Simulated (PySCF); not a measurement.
C$_{4}$H$_{14}$AlN, triplet, geometry from GFN2-xTB (such geometries of metal compounds can be far from the true shape) (a higher spin typed on purpose: for a closed-shell molecule this is an excited state). Base run: DF-WB97X/6-31G* in PySCF.

Input for PySCF:
```python
from pyscf import gto, scf, dft

mol = gto.M(
    atom='''
Al    1.265225   -0.097680    1.350691
H     0.962691   -1.683637    1.248548
H     2.765998   -0.444134    0.621534
H     2.335810    1.114305    0.531482
C    -1.983199   -0.400321    0.867847
C    -1.165899   -0.699061   -0.377841
N     0.032661    0.132665   -0.482539
C     0.851029   -0.353100   -1.580086
C    -0.311103    1.527713   -0.698752
H    -1.301457   -0.367831    1.724639
H    -2.509036    0.548486    0.795599
H    -2.716320   -1.187008    1.024064
H    -0.822742   -1.734132   -0.321021
H    -1.784767   -0.587761   -1.282144
H     1.194612   -1.358632   -1.340033
H     1.723953    0.286861   -1.689805
H     0.297358   -0.374786   -2.525899
H    -0.926758    1.661264   -1.595918
H    -0.847407    1.912030    0.167110
H     0.606544    2.104780   -0.806377
''',
    basis='6-31g*',
    charge=0,
    spin=2,
    verbose=4,
)

mf = dft.UKS(mol)
mf.xc = 'wb97x'
mf = mf.density_fit(auxbasis='def2-universal-jkfit')
mf.kernel()
mf.analyze()
```

The base run was repeated with changes; each row names its change, and settings that it needs were set with it.

| change | ΔE vs base (µEh) | grid points | electrons on the grid | outcome |
|---|---|---|---|---|
| base | 0.0 | 226872 | 57.99999 | converged |
| grids.level = 2 | 9.4 | 142928 | 58.00003 | converged |
| grids.prune = dft.gen_grid.treutler_prune | 116 | 195696 | 58.00000 | converged |
| grids.atom_grid = (75, 302) | -2.1 | 291760 | 57.99997 | converged |
| grids.level = 4 | -9.2 | 390912 | 58.00002 | converged |
| grids.atom_grid = (150, 974) | - | - | - | cut at the time limit |
| grids.atom_grid = (30, 110) | 2418 | 49272 | 57.99862 | converged |
| grids.prune = off | 0.1 | 359376 | 58.00000 | converged |
| grids.level = 1 | -443 | 66800 | 58.00051 | converged |
| grids.radi_method = gauss_chebyshev | -11.8 | 221640 | 57.99998 | converged |
| grids.atom_grid = (50, 194) | 61.8 | 132240 | 58.00047 | converged |

Open shells are given as the SCF converged; they aren't shown to be the lowest states, and a large step between rows can be another state.
